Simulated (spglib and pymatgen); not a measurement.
Space group Pmn2₁ (No. 31); a = 8.227 Å, b = 7.255 Å, c = 6.884 Å, α = β = γ = 90.00°

```
atom  site  symmetry       x       y       z
----  ----  --------  ------  ------  ------
Ag      4b         1  0.2531  0.1730  0.0151
Sn      2a       m..  0.5000  0.3313  0.4984
Hg      2a       m..  0.0000  0.3503  0.5121
S       2a       m..  0.0000  0.3488  0.8864
S       4b         1  0.2582  0.1650  0.3854
S       2a       m..  0.0000  0.6745  0.3546
```

Q: Decompose the zone-centre vibrations into irreducible representations and say which are IR or Raman active.

A: Point group mm2, 16 atoms in the primitive cell, 48 modes. Γ = 14A1 + 10A2 + 10B1 + 14B2. Acoustic: A1 + B1 + B2. IR active: 13A1 + 9B1 + 13B2. Raman active: 13A1 + 10A2 + 9B1 + 13B2. Silent: none. (Labels as in phonopy's character tables, standard setting.)

Q: Can this crystal be polar, piezoelectric or chiral, and how many independent tensor components has it?

A: 
| Property | Value |
|---|---|
| Point group | mm2 |
| Centre of inversion | no |
| Chiral (Sohncke) group | no |
| Spontaneous polarisation | allowed, components z |
| Dielectric tensor | 3 independent; non-zero ε11, ε22, ε33 |
| Piezoelectric tensor | 5 independent; non-zero d15, d24, d31, d32, d33 |
| Elastic tensor | 9 independent; non-zero C11, C12, C13, C22, C23, C33, C44, C55, C66 |

(Cartesian frame: a along x, b in the xy plane; Voigt indices.)

The structure is the DFT-relaxed one (GGA, GGA+U or r2SCAN) of Materials Project entry mp-1214926. (spglib and pymatgen; tolerance 0.01 Å.)
